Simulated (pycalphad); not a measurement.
An equivalent pycalphad script:

```python
from pycalphad import Database, equilibrium, calculate, variables as v
import numpy as np
db = Database('COST507.tdb')
comps = ['TI', 'FE', 'VA']
phases = ['BCC_A2', 'FCC_A1', 'FETI', 'HCP_A3', 'LAVES_C14', 'LIQUID']
eq = equilibrium(db, comps, phases, {v.X('FE'): 0.616, v.T: np.arange(2150, 499, -75), v.P: 101325, v.N: 1}, output=['HM', 'SM'])
```

All values are pycalphad results on the COST 507 light-alloy database (1999) (1 atm), not direct measurements. These are 1990s assessments: newer ones move some temperatures and phases. Phase fractions are per mole of atoms. Kinetics are ignored, which matters at the lower temperatures.

Results at three of the temperatures:

```
T = 1925.00 K, P = 101325 Pa, N = 1 mol of atoms
G = -142457 J/mol, H = 59419 J/mol, S = 104.87 J/(mol K)  (SER reference)
chemical potentials (J/mol): Ti -152389, Fe -136265
phase             fraction      x(Ti)      x(Fe)
LIQUID              1.0000     0.3840     0.6160
```

```
T = 1400.00 K, P = 101325 Pa, N = 1 mol of atoms
G = -95234 J/mol, H = 10437 J/mol, S = 75.48 J/(mol K)  (SER reference)
chemical potentials (J/mol): Ti -91188, Fe -97756
phase             fraction      x(Ti)      x(Fe)
LAVES_C14           0.8819     0.3685     0.6315
FETI                0.1181     0.5000     0.5000
```

```
T = 800.00 K, P = 101325 Pa, N = 1 mol of atoms
G = -54864 J/mol, H = -8626 J/mol, S = 57.80 J/(mol K)  (SER reference)
chemical potentials (J/mol): Ti -44520, Fe -61312
phase             fraction      x(Ti)      x(Fe)
LAVES_C14           0.7598     0.3473     0.6527
FETI                0.2402     0.5000     0.5000
```

Changes of the phase set, refined by bisection:

```csv
T (K),phases above,phases below
1695.3,liquid,LAVES_C14 + liquid
1593.5,LAVES_C14 + liquid,FETI + LAVES_C14
```

Database names, with the compositions (at.%) that they take in these runs: LAVES_C14: Fe 63-66 Ti 34-37; FETI: Ti 50 Fe 50.
